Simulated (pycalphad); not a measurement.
Computed with pycalphad from the COST 507 light-alloy database (1999), at 1 atm. The data set is of 1999 and partly superseded. Diffusion is slow at the low end, where real alloys seldom reach equilibrium.

Molar enthalpy of Al-0.83Ta (at.%) in equilibrium (SER reference):

```json
[
 {"T (°C)": "1577", "H (kJ/mol)": "57.37", "phases": "LIQUID"},
 {"T (°C)": "1477", "H (kJ/mol)": "54.19", "phases": "LIQUID"},
 {"T (°C)": "1377", "H (kJ/mol)": "51.02", "phases": "LIQUID"},
 {"T (°C)": "1277", "H (kJ/mol)": "47.84", "phases": "LIQUID"},
 {"T (°C)": "1227", "H (kJ/mol)": "46.25", "phases": "LIQUID"},
 {"T (°C)": "1177", "H (kJ/mol)": "44.67", "phases": "LIQUID"},
 {"T (°C)": "1077", "H (kJ/mol)": "41.15", "phases": "LIQUID + AL3M_D022"},
 {"T (°C)": "977", "H (kJ/mol)": "37.68", "phases": "LIQUID + AL3M_D022"},
 {"T (°C)": "877", "H (kJ/mol)": "34.36", "phases": "LIQUID + AL3M_D022"},
 {"T (°C)": "777", "H (kJ/mol)": "31.12", "phases": "LIQUID + AL3M_D022"},
 {"T (°C)": "677", "H (kJ/mol)": "27.93", "phases": "LIQUID + AL3M_D022"},
 {"T (°C)": "627", "H (kJ/mol)": "15.95", "phases": "FCC_A1 + AL3M_D022"},
 {"T (°C)": "577", "H (kJ/mol)": "14.32", "phases": "FCC_A1 + AL3M_D022"},
 {"T (°C)": "477", "H (kJ/mol)": "11.22", "phases": "FCC_A1 + AL3M_D022"},
 {"T (°C)": "377", "H (kJ/mol)": "8.29", "phases": "FCC_A1 + AL3M_D022"},
 {"T (°C)": "277", "H (kJ/mol)": "5.47", "phases": "FCC_A1 + AL3M_D022"}
]
```

Cooling from 1177 °C to 627 °C, across the freezing range, releases 28.7 kJ/mol, or 1020 J/g. The slope is 32 J/(mol K) in the liquid and 33 J/(mol K) just below the solidus, where it includes any heat of precipitation. Liquidus 1144 °C, solidus 661 °C. Changes were sought between steps of 50 K, so a narrower field can be missed.

Database names, with the compositions (at.%) that they take in these runs: AL3M_D022: Al 75 Ta 25. FCC_A1 is fcc.
